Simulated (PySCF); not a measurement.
Gas-phase reaction: 2 WO₂F₂ + 2 O → W₂O₆ + 4 F

Computed with PySCF (xtb for GFN2) and rigid-rotor harmonic-oscillator thermochemistry at 1 bar. † marks an energy on the PBE0/def2-TZVP geometry and frequencies; other levels use their own. MP2 freezes the core. Open shells (unrestricted): O (multiplicity 3, electronic degeneracy 9), F (multiplicity 2, electronic degeneracy 6); the rest are closed-shell singlets. GFN2 has no spin-polarisation term. Spin-orbit splitting is ignored; it lowers the true energy and changes the entropy of O, F. B3LYP is the form with VWN-RPA correlation. W: scalar-relativistic def2 core potential, no spin-orbit coupling. WO₂F₂, W₂O₆: computed as isolated molecules; such fragments, hydroxides, amides, oligomers or adducts are transient or little studied in the gas. MP2 isn't extrapolated to the basis-set limit; its ΔH°(298 K) is 653.7 kJ in def2-SVP and 645.4 kJ in def2-TZVPP. The harmonic model lacks anharmonicity and excited electronic states, which grow with temperature; levels with a mode under 35 cm⁻¹ are left out. Soft modes under 120 cm⁻¹ make the harmonic entropy rough for W₂O₆. Warning, point group unlike the PBE0 one: WO₂F₂ (GFN2-xTB).

ΔH° and ΔS° at 298 K: B3LYP/def2-TZVP† 671 kJ, 74 J/K; GFN2-xTB 134 kJ, 75 J/K; M06-2X/def2-TZVP† 636 kJ, 74 J/K; MP2/def2-SVP† 654 kJ, 74 J/K; MP2/def2-TZVPP† 645 kJ, 74 J/K; PBE/def2-TZVP† 683 kJ, 74 J/K.

With the heat capacities included, give log10 K (1 bar) at 600, 800, 1000, 1200, 1400 K from B3LYP/def2-TZVP†, GFN2-xTB, M06-2X/def2-TZVP†, MP2/def2-SVP†, MP2/def2-TZVPP†, PBE/def2-TZVP†.


```tsv
T (K)	B3LYP/def2-TZVP†	GFN2-xTB	M06-2X/def2-TZVP†	MP2/def2-SVP†	MP2/def2-TZVPP†	PBE/def2-TZVP†
600	-54.4	-7.6	-51.4	-52.9	-52.2	-55.5
800	-39.7	-4.6	-37.5	-38.6	-38.1	-40.6
1000	-30.9	-2.8	-29.1	-30.0	-29.6	-31.5
1200	-25.0	-1.5	-23.5	-24.2	-23.9	-25.5
1400	-20.8	-0.6	-19.5	-20.1	-19.8	-21.2
```
